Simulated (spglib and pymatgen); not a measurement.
# Cs₂GeSe₃ in C2/m

Space group C2/m (No. 12); a = 14.438 Å, b = 7.506 Å, c = 10.473 Å, α = 90.00°, β = 124.59°, γ = 90.00°

| atom | site | symmetry | x | y | z |
|---|---|---|---|---|---|
| Cs | 4i | m | 0.4166 | 0.0000 | 0.1376 |
| Cs | 4i | m | 0.1963 | 0.0000 | 0.3198 |
| Ge | 4i | m | 0.1160 | 0.0000 | 0.6811 |
| Se | 4i | m | 0.3905 | 0.5000 | 0.1044 |
| Se | 4i | m | 0.2083 | 0.5000 | 0.2747 |
| Se | 4h | 2 | 0.5000 | 0.2618 | 0.5000 |

Question: List all atoms of the conventional cell.

Answer: 24 atoms, in fractional coordinates:

```json
[
 {"atom": "Cs", "x": "0.0833", "y": "0.5000", "z": "0.8624"},
 {"atom": "Cs", "x": "0.4167", "y": "0.0000", "z": "0.1376"},
 {"atom": "Cs", "x": "0.5833", "y": "0.0000", "z": "0.8624"},
 {"atom": "Cs", "x": "0.9167", "y": "0.5000", "z": "0.1376"},
 {"atom": "Cs", "x": "0.1963", "y": "0.0000", "z": "0.3198"},
 {"atom": "Cs", "x": "0.3037", "y": "0.5000", "z": "0.6802"},
 {"atom": "Cs", "x": "0.6963", "y": "0.5000", "z": "0.3198"},
 {"atom": "Cs", "x": "0.8037", "y": "0.0000", "z": "0.6802"},
 {"atom": "Ge", "x": "0.1160", "y": "0.0000", "z": "0.6811"},
 {"atom": "Ge", "x": "0.3840", "y": "0.5000", "z": "0.3189"},
 {"atom": "Ge", "x": "0.6160", "y": "0.5000", "z": "0.6811"},
 {"atom": "Ge", "x": "0.8840", "y": "0.0000", "z": "0.3189"},
 {"atom": "Se", "x": "0.1095", "y": "0.0000", "z": "0.8956"},
 {"atom": "Se", "x": "0.3905", "y": "0.5000", "z": "0.1044"},
 {"atom": "Se", "x": "0.6095", "y": "0.5000", "z": "0.8956"},
 {"atom": "Se", "x": "0.8905", "y": "0.0000", "z": "0.1044"},
 {"atom": "Se", "x": "0.2083", "y": "0.5000", "z": "0.2747"},
 {"atom": "Se", "x": "0.2917", "y": "0.0000", "z": "0.7253"},
 {"atom": "Se", "x": "0.7083", "y": "0.0000", "z": "0.2747"},
 {"atom": "Se", "x": "0.7917", "y": "0.5000", "z": "0.7253"},
 {"atom": "Se", "x": "0.0000", "y": "0.2382", "z": "0.5000"},
 {"atom": "Se", "x": "0.0000", "y": "0.7618", "z": "0.5000"},
 {"atom": "Se", "x": "0.5000", "y": "0.2618", "z": "0.5000"},
 {"atom": "Se", "x": "0.5000", "y": "0.7382", "z": "0.5000"}
]
```

Structure: Materials Project mp-1102254, relaxed with DFT. Analysis: spglib and pymatgen, 0.01 Å.
